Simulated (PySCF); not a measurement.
Gas-phase reaction: 2 Si2H5 + 2 F2 ⇌ 4 SiHF + 3 H2

Energies from PySCF, thermal terms from the rigid-rotor harmonic-oscillator model, ideal gas at 1 bar. † marks an energy on the PBE0/def2-TZVP geometry and frequencies; other levels use their own. 6-31G* has spherical d functions here. Open shells (unrestricted): Si2H5 (multiplicity 2); the rest are closed-shell singlets. B3LYP is the form with VWN-RPA correlation. Si2H5, SiHF: computed as isolated molecules; such fragments, hydroxides, amides, oligomers or adducts are transient or little studied in the gas.

HF/6-31G* gives ΔH°(298 K) = -1023 kJ.

Problem. What do HF/def2-TZVP†, ωB97M-V/def2-TZVP†, B3LYP/def2-TZVP† give?

Solution. HF/def2-TZVP†: -1088 kJ; ωB97M-V/def2-TZVP†: -1088 kJ; B3LYP/def2-TZVP†: -1062 kJ. For scale, ΔH°(298 K) is -1023 kJ at this level, -1088 kJ at ωB97M-V/def2-TZVP†, and runs from -1105 to -849 kJ over the 20 levels computed († marks an energy on the PBE0/def2-TZVP geometry).
